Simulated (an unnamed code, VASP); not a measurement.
# Ta2NO2 (Ta2NO2 MXene, 1 layer): VASP beside the unnamed code, part 2 of 2

One calculation is typed for both programs; each brings its own data sets. How far apart do they land? Of the first pair: The structure shown is the start of the unnamed-code relaxation below; VASP solves that cell, so the two are compared at the walk's first step.

VASP 6.6.1 and the unnamed code.

So far: Starting point; the unnamed code: relaxation, PBE.

## (3) VASP: single point, PBE, start cell, pair 1

Level of this step: PBE; plane waves and PAW (O, Ta_pv, N) (VASP).

The same cell, functional, mesh and smearing now go to VASP, with its own data sets.

Lines of VASP's logs that name or quote its potential files are left out.

File INCAR:

```
SYSTEM = Ta2NO2
PREC = Accurate
ENCUT = 520
EDIFF = 1E-06
NELM = 120
ISMEAR = -1
SIGMA = 0.05
LREAL = .FALSE.
ALGO = Normal
GGA = PE
NBANDS = 25
LASPH = .TRUE.
LORBIT = 11
LWAVE = .FALSE.
LCHARG = .FALSE.
ISIF = 2
LDIPOL = .TRUE.
IDIPOL = 3
DIPOL = 0.5 0.5 0.5
LVHAR = .TRUE.
GGA_COMPAT = .FALSE.
NELMDL = -8
KPAR = 2
```

File POSCAR:

```
Ta2NO2
1.0
    3.1545800000      0.0000000000      0.0000000000
   -1.5772900000      2.7319460000      0.0000000000
    0.0000000000      0.0000000000     20.9216890000
O Ta N
2 2 1
Direct
    0.3333334553      0.6666669107      0.3823783061
    0.6666667277      0.3333334553      0.6176216939
    0.6666667277      0.3333334553      0.4405060700
    0.3333334553      0.6666669107      0.5594939300
    0.0000000000      0.0000000000      0.4999999761
```

File KPOINTS:

```
Automatic mesh
0
Gamma
12 12 1
0 0 0
```

The projector-augmented-wave data sets are O, Ta_pv and N (PBE family, release 64).

The run is started by

```console
mpirun -np 2 vasp_std
```

Numbers of over 12 decimals in the logs are rounded to 6 here.

The log of the run:

```text
[banner, memory and clock lines left out]
running    2 mpi-ranks, on    1 nodes
 distrk:  each k-point on    1 cores,    2 groups
 distr:  one band on    1 cores,    1 groups

 POSCAR found type information on POSCAR O TaN
 POSCAR found :  3 types and       5 ions
 LDA part: xc-table for (Slater+PW92), standard interpolation
 POSCAR, INCAR and KPOINTS ok, starting setup
 FFT: planning ... GRIDC
 FFT: planning ... GRID_SOFT
 FFT: planning ... GRID
 WAVECAR not read
 entering main loop
       N       E                     dE             d eps       ncg     rms          rms(c)
DAV:   1     0.347198918297E+03    0.34720E+03   -0.20700E+04  1110   0.133E+03
DAV:   2    -0.260832806453E+02   -0.37328E+03   -0.36746E+03  1193   0.346E+02
DAV:   3    -0.579836335672E+02   -0.31900E+02   -0.31714E+02  1202   0.100E+02
DAV:   4    -0.586923058507E+02   -0.70867E+00   -0.70572E+00  1292   0.159E+01
DAV:   5    -0.587082757593E+02   -0.15970E-01   -0.15946E-01  1252   0.215E+00
DAV:   6    -0.587089076828E+02   -0.63192E-03   -0.63167E-03  1316   0.403E-01
DAV:   7    -0.587089322667E+02   -0.24584E-04   -0.24579E-04  1276   0.735E-02
DAV:   8    -0.587089333033E+02   -0.10366E-05   -0.10365E-05  1140   0.151E-02    0.312E+01
DAV:   9    -0.510247660132E+02    0.76842E+01   -0.53024E+01  1194   0.431E+01    0.138E+01
DAV:  10    -0.506687612345E+02    0.35600E+00   -0.62220E+00  1158   0.142E+01    0.758E+00
DAV:  11    -0.505573648098E+02    0.11140E+00   -0.13957E+00  1332   0.758E+00    0.129E+00
DAV:  12    -0.505290194062E+02    0.28345E-01   -0.20149E-01  1258   0.260E+00    0.354E-01
DAV:  13    -0.505299704240E+02   -0.95102E-03   -0.32824E-02  1279   0.101E+00    0.244E-01
DAV:  14    -0.505294203113E+02    0.55011E-03   -0.32192E-03  1186   0.352E-01    0.827E-02
[...]
DAV:  18    -0.505295053312E+02   -0.17590E-04   -0.16006E-06   771   0.717E-03    0.224E-03
DAV:  19    -0.505295596109E+02   -0.54280E-04   -0.57959E-06   914   0.851E-03    0.297E-03
DAV:  20    -0.505295681398E+02   -0.85289E-05   -0.38409E-07   682   0.347E-03    0.160E-03
DAV:  21    -0.505295733861E+02   -0.52464E-05   -0.96213E-07   699   0.455E-03    0.131E-03
DAV:  22    -0.505295758059E+02   -0.24198E-05   -0.13972E-07   570   0.290E-03    0.925E-04
DAV:  23    -0.505295775766E+02   -0.17707E-05   -0.84101E-08   563   0.156E-03    0.522E-04
DAV:  24    -0.505295804417E+02   -0.28651E-05   -0.22197E-07   584   0.158E-03    0.460E-04
DAV:  25    -0.505295808911E+02   -0.44933E-06   -0.32581E-08   513   0.104E-03
   1 F= -.50529581E+02 E0= -.50523277E+02  d E =-.126075E-01
```

OUTCAR, selected parts (step 3):

```text
ion  position               nearest neighbor table
   1  0.333  0.667  0.382-   3 2.19   3 2.19   3 2.19
   2  0.667  0.333  0.618-   4 2.19   4 2.19   4 2.19
   3  0.667  0.333  0.441-   1 2.19   1 2.19   1 2.19   5 2.21   5 2.21   5 2.21   4 3.08   4 3.08
                             4 3.08
   4  0.333  0.667  0.559-   2 2.19   2 2.19   2 2.19   5 2.21   5 2.21   5 2.21   3 3.08   3 3.08
                             3 3.08
   5  0.000  0.000  0.500-   3 2.21   3 2.21   3 2.21   4 2.21   4 2.21   4 2.21

  LATTYP: Found a hexagonal cell.
 ALAT       =     3.1545800000
 C/A-ratio  =     6.6321630772

 Subroutine GETGRP returns: Found 12 space group operations
 (whereof 12 operations were pure point group operations)

The static configuration has the point symmetry D_3d.

 Found     19 irreducible k-points:

   k-points           NKPTS =     19   k-points in BZ     NKDIM =     19   number of bands    NBANDS=     25

   dimension x,y,z NGX =    24 NGY =   24 NGZ =  160
   dimension x,y,z NGXF=    48 NGYF=   48 NGZF=  320

   ENCUT  =  520.0 eV  38.22 Ry    6.18 a.u.   5.87  5.87 38.90*2*pi/ulx,y,z

   NELECT =      39.0000    total number of electrons

 k-points in reciprocal lattice and weights: Automatic mesh
   0.00000000  0.00000000  0.00000000       0.007
   0.08333333 -0.00000000  0.00000000       0.042
   0.16666667 -0.00000000  0.00000000       0.042
   0.25000000 -0.00000000  0.00000000       0.042
   0.33333333 -0.00000000  0.00000000       0.042
   0.41666667 -0.00000000  0.00000000       0.042
   0.50000000 -0.00000000  0.00000000       0.021
   0.08333333  0.08333333  0.00000000       0.042
   0.16666667  0.08333333  0.00000000       0.083
[...]
0.33333333  0.25000000  0.00000000       0.083
   0.33333333  0.33333333  0.00000000       0.014

 dipolmoment           0.000000      0.000000      0.000002 electrons x Angstroem

 average (electrostatic) potential at core
       1 -78.2112       2 -78.2112       3 -46.6332       4 -46.6331       5 -72.9090

 E-fermi :  -1.9348

 k-point     1 :       0.0000    0.0000    0.0000
  band No.  band energies     occupation
    ...
     17      -5.3136      2.00000
     18      -5.3136      2.00000
     19      -2.9981      2.00000
     20      -2.9981      2.00000
     21      -2.4946      1.99997
     22      -0.7872      0.00000
     23      -0.7872      0.00000
     24      -0.4631      0.00000
     25       0.1475      0.00000

 k-point     2 :       0.0833   -0.0000    0.0000
  band No.  band energies     occupation
    ...
     17      -5.5115      2.00000
     18      -5.3439      2.00000
     19      -3.0750      2.00000
     20      -2.7458      2.00000
     21      -2.3715      1.99968
     22      -0.7442      0.00000
     23      -0.6831      0.00000
     24      -0.3684      0.00000
     25       0.2948      0.00000

 k-point     3 :       0.1667   -0.0000    0.0000
  band No.  band energies     occupation
    ...
     17      -5.8426      2.00000
     18      -5.3157      2.00000
     19      -3.4623      2.00000
     20      -2.2168      1.99291
     21      -1.9721      1.35627
     22      -0.7052      0.00000
     23      -0.3454      0.00000
     24      -0.0937      0.00000
     25       0.2892      0.00000

  Total       -5.3460906     -5.3460889     -9.2544431      0.0000000      0.0000000      0.0000000
  in kB      -47.5046909    -47.5046763    -82.2338220      0.0000000      0.0000000      0.0000000
  external PRESSURE =     -59.0810631 kB  Pullay stress =       0.0000000 kB

  energy-cutoff  :      520.00
  volume of cell :      180.31
      direct lattice vectors                 reciprocal lattice vectors
     3.154580000  0.000000000  0.000000000     0.316999410  0.183019723  0.000000000
    -1.577290000  2.731946000  0.000000000     0.000000000  0.366039446  0.000000000
     0.000000000  0.000000000 20.921689000     0.000000000  0.000000000  0.047797288

 POSITION                                       TOTAL-FORCE (eV/Angst)
 -----------------------------------------------------------------------------------
     -0.00000      1.82130      8.00000        -0.000000      0.000000      2.177910
      1.57729      0.91065     12.92169         0.000000     -0.000000     -2.177910
      1.57729      0.91065      9.21613         0.000000     -0.000000     -0.614897
     -0.00000      1.82130     11.70556         0.000000      0.000000      0.614897
      0.00000      0.00000     10.46084         0.000000     -0.000000      0.000000
 -----------------------------------------------------------------------------------
    total drift:                                0.000000     -0.001368      0.000634

  FREE ENERGIE OF THE ION-ELECTRON SYSTEM (eV)
  ---------------------------------------------------
  free  energy   TOTEN  =       -50.5295808911 eV

  energy  without entropy=      -50.5169734226  energy(sigma->0) =      -50.52327716

 vacuum level on the upper side and lower side of the slab         4.043         4.042

 total charge
# of ion       s       p       d       tot
------------------------------------------
    1        1.572   3.372   0.000   4.944
    2        1.572   3.372   0.000   4.944
    3        0.272   6.206   2.248   8.725
    4        0.272   6.206   2.248   8.725
    5        1.235   2.512   0.000   3.747
--------------------------------------------------
tot          4.922  21.668   4.496  31.086

[... 3 further parts left out ...]
```

## (4) Differences

Known differences besides the potentials themselves: the data sets hold 43 valence electrons in the unnamed code (on its default PAW (the set named soft_2) files) and 39 in VASP; the cutoff is 420 eV in the unnamed code and 520 eV in VASP. Total energies have different zeros and are not compared.

Forces (eV/Å; atoms numbered as in POSCAR):

| atom | unnamed code x, y, z | VASP x, y, z |
| --- | --- | --- |
| O1 | 0.000, 0.000, 2.223 | 0.000, 0.000, 2.178 |
| O2 | 0.000, 0.000, -2.223 | 0.000, 0.000, -2.178 |
| Ta3 | 0.000, 0.000, -0.616 | 0.000, 0.000, -0.615 |
| Ta4 | 0.000, 0.000, 0.616 | 0.000, 0.000, 0.615 |
| N5 | 0.000, 0.000, 0.000 | 0.000, 0.000, 0.000 |

The forces differ by 16 meV/Å r.m.s., which is 2.0 % of the r.m.s. force of 0.826 eV/Å (both taken over all components). Where the cell holds vacuum, a pressure given here is an average over it and none of the material.

## (5) the unnamed code: relaxation, PBE

This run makes the geometry at which the two programs are then compared.

The structure compared here is the end of the unnamed-code relaxation.

This is the run of step 2 again, met here at its other cell.

## (6) VASP: single point, PBE, cell relaxed in part, pair 2

The same cell, functional, mesh and smearing now go to VASP, with its own data sets.

Changes to INCAR since step 3:

```diff
@@ -2,3 +2,3 @@
 PREC = Accurate
-ENCUT = 520
+ENCUT = 600
 EDIFF = 1E-06
```

File POSCAR:

```
Ta2NO2
1.0
    3.1360976109      0.0000000000      0.0000000000
   -1.5680488055      2.7159401998      0.0000000000
    0.0000000000      0.0000000000     20.9216887741
O Ta N
2 2 1
Direct
    0.3333333333      0.6666666667      0.3913578222
    0.6666666667      0.3333333333      0.6086421762
    0.6666666667      0.3333333333      0.4430609912
    0.3333333333      0.6666666667      0.5569390108
    0.0000000000      0.0000000000      0.4999999996
```

KPOINTS is that of step 3.

The run is started by

```console
mpirun -np 2 vasp_std
```

The log of the run:

```text
[... set-up lines as in an earlier step ...]
 entering main loop
       N       E                     dE             d eps       ncg     rms          rms(c)
DAV:   1     0.364867683870E+03    0.36487E+03   -0.21923E+04  1110   0.147E+03
DAV:   2    -0.247821480446E+02   -0.38965E+03   -0.38222E+03  1184   0.363E+02
DAV:   3    -0.581988417541E+02   -0.33417E+02   -0.33184E+02  1191   0.105E+02
DAV:   4    -0.590064157985E+02   -0.80757E+00   -0.78847E+00  1243   0.171E+01
[...]
DAV:  24    -0.509528215297E+02   -0.52514E-05   -0.47763E-07   616   0.268E-03    0.791E-04
DAV:  25    -0.509528234203E+02   -0.18905E-05   -0.13641E-07   524   0.249E-03    0.258E-04
DAV:  26    -0.509528236131E+02   -0.19277E-06   -0.34968E-08   511   0.825E-04
   1 F= -.50952824E+02 E0= -.50944803E+02  d E =-.160408E-01
```

Parts of OUTCAR (step 6):

```text
  Total        0.2197245      0.2197245      0.1125841     -0.0000000      0.0000000     -0.0000000
  in kB        1.9755254      1.9755254      1.0122349     -0.0000000      0.0000000     -0.0000000
  external PRESSURE =       1.6544285 kB  Pullay stress =       0.0000000 kB

 POSITION                                       TOTAL-FORCE (eV/Angst)
 -----------------------------------------------------------------------------------
     -0.00000      1.81063      8.18787         0.000000      0.000000     -0.044319
      1.56805      0.90531     12.73382        -0.000000     -0.000000      0.044319
      1.56805      0.90531      9.26958        -0.000000      0.000000     -0.013521
     -0.00000      1.81063     11.65210         0.000000     -0.000000      0.013521
      0.00000      0.00000     10.46084         0.000000     -0.000000      0.000000
 -----------------------------------------------------------------------------------
    total drift:                                0.000000     -0.000000      0.000017

  FREE ENERGIE OF THE ION-ELECTRON SYSTEM (eV)
  ---------------------------------------------------
  free  energy   TOTEN  =       -50.9528236131 eV

  energy  without entropy=      -50.9367828603  energy(sigma->0) =      -50.94480324

[... 1 part as in an earlier step ...]

[... 2 further parts left out ...]
[key lines of the parts left out:]
E-fermi :  -1.3858
```

## (7) Side by side

What differs besides the data sets and the points named for the pairs above, as far as they apply: the data sets hold 43 valence electrons in the unnamed code (on its default PAW (the set named soft_2) files) and 39 in VASP; the cutoff is 420 eV in the unnamed code and 600 eV in VASP; the unnamed code's pressure holds a Pulay correction, VASP's none. Total energies have different zeros and are not compared.

The two programs side by side:

| quantity | unnamed code | VASP | difference |
| --- | --- | --- | --- |
| pressure (GPa) | -0.03 | 0.17 | -0.19 |
| work function, lower of the two faces (eV) | 5.21 | 5.25 | -0.04 |
| work function, higher of the two faces (eV) | 5.21 | 5.25 | -0.04 |

The largest component of a force difference here is 47 meV/Å. Where the cell holds vacuum, a pressure given here is an average over it and none of the material.

## (8) Results

| Item | Value |
| --- | --- |
| r.m.s. force difference (single point, PBE, start cell, pair 1) | 2.0 % of the r.m.s. force |
| r.m.s. force difference (single point, PBE, cell relaxed in part, pair 2) | 18 meV/Å |

What this shows: The r.m.s. force difference is 18 meV/Å (single point, PBE, cell relaxed in part, pair 2), beyond the 12 meV/Å picked in this series as the mark of a large difference. The data sets hold unlike numbers of valence electrons (43 in the unnamed code and 39 in VASP), so part of the differences may come from the potentials. What causes the difference of the single point, PBE, cell relaxed in part, pair 2 pair stays open here. How closely two codes agree says nothing of how well the functional describes the real material.

[Lines on the potential files, build, host, timing and source positions are cut from VASP's logs without a mark.]

[Logs are printed without paths, hosts, clocks, repeated set-up lines and the standing remarks that a program may print on its own settings, such as how far it seeks lower states.]

[Hosts, paths, dates, database ids (printed as entryN), source tags and the programs' standing remarks are cut or masked in the printed files.]

[VASP runs that did not converge can be left out without a line of their own.]
